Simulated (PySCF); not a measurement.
Gas-phase reaction: 6 F2 + C3H4 (propyne) → 3 CF4 + 4 H

Computed with PySCF and rigid-rotor harmonic-oscillator thermochemistry at 1 bar. The comparison is the NASA 1993 polynomial table, which mixes measured and estimated data. † marks an energy on the PBE0/def2-TZVP geometry and frequencies; other levels use their own. MP2 freezes the core. 6-31G* has spherical d functions here. Open shells (unrestricted): H (multiplicity 2); the rest are closed-shell singlets. B3LYP is the form with VWN-RPA correlation. MP2 isn't extrapolated to the basis-set limit; its ΔH°(298 K) is -2422.3 kJ in def2-SVP and -2309.4 kJ in def2-TZVPP. The harmonic model lacks anharmonicity and excited electronic states, which grow with temperature; levels with a mode under 35 cm⁻¹ are left out.

| level | ΔH°(298 K), kJ | minus table | ΔG°(1200 K), kJ |
|---|---|---|---|
| table | -2111.9 | - | -1871.7 |
| B3LYP/def2-TZVP† | -2069.5 | 42.4 | -1843.4 |
| HF/6-31G* | -2708.5 | -596.6 | -2478.7 |
| HF/def2-TZVP† | -2672.6 | -560.7 | -2446.6 |
| MP2/def2-TZVPP† | -2309.4 | -197.5 | -2083.4 |
| PBE0/def2-SVP† | -2368.5 | -256.6 | -2142.5 |
| PBE0/def2-TZVP | -2220.4 | -108.5 | -1994.3 |
| LDA/def2-TZVP† | -2264.8 | -152.9 | -2038.7 |
